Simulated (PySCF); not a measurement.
Gas-phase reaction: SnBr₄ + 4 Cl ⇌ SnCl₄ + 2 Br₂

Method: PySCF energies plus ideal-gas RRHO corrections (1 bar). † marks an energy on the PBE0/def2-TZVP geometry and frequencies. Open shells (unrestricted): Cl (multiplicity 2); the rest are closed-shell singlets. Spin-orbit splitting is ignored; it lowers the true energy and changes the entropy of Cl. B3LYP is the form with VWN-RPA correlation. Sn: scalar-relativistic def2 core potential, no spin-orbit coupling. Br: all electrons, no relativistic terms.

M06-2X/def2-TZVP† gives ΔH°(298 K) = -598 kJ.

**Question.** What do B3LYP/def2-TZVP†, HF/def2-TZVP†, PBE/def2-TZVP† give?

**Answer.** B3LYP/def2-TZVP†: -566 kJ; HF/def2-TZVP†: -269 kJ; PBE/def2-TZVP†: -643 kJ. For scale, ΔH°(298 K) is -598 kJ at this level, -606 kJ at ωB97M-V/def2-TZVP†, and runs from -780 to -269 kJ over the 17 levels computed.
